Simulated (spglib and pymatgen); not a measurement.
Space group R-3m, hexagonal axes (No. 166); a = 3.486 Å, b = 3.486 Å, c = 17.440 Å, α = 90.00°, β = 90.00°, γ = 120.00°

```tsv
atom	site	symmetry	x	y	z
Tl	3b	-3m	0.0000	0.0000	0.5000
Pb	3a	-3m	0.0000	0.0000	0.0000
```

Problem. List the strongest reflections for Cu Kα radiation (λ = 1.54184 Å).

Solution. Simulated powder pattern, Cu Kα, λ = 1.54184 Å (kinematic, ideal powder, no thermal factors, no anomalous dispersion; the 30 strongest lines at most, above 1 %, up to 2θ = 90°):

| 2θ (°) | d (Å) | I/Imax (%) | hkl |
|---|---|---|---|
| 30.76 | 2.907 | 35 | (0006) |
| 31.35 | 2.853 | 100 | (0 1 -1 2) |
| 36.19 | 2.482 | 69 | (1 0 -1 4) |
| 51.72 | 1.767 | 25 | (0 1 -1 8) |
| 52.50 | 1.743 | 24 | (1 1 -2 0) |
| 61.39 | 1.510 | 15 | (1 0 -1 10) |
| 62.09 | 1.495 | 30 | (1 1 -2 6) |
| 62.43 | 1.488 | 15 | (2 0 -2 2) |
| 64.07 | 1.453 | 4.5 | (0 0 0 12) |
| 65.42 | 1.427 | 13 | (0 2 -2 4) |
| 76.80 | 1.241 | 8.2 | (2 0 -2 8) |
| 84.05 | 1.152 | 6.7 | (0 1 -1 14) |
| 84.97 | 1.141 | 6.5 | (0 2 -2 10) |
| 85.89 | 1.132 | 13 | (1 2 -3 2) |
| 87.36 | 1.116 | 12 | (1 1 -2 12) |
| 88.58 | 1.104 | 12 | (2 1 -3 4) |

Structure: Materials Project mp-1216530, relaxed with DFT. By spglib and pymatgen, symprec 0.01 Å.
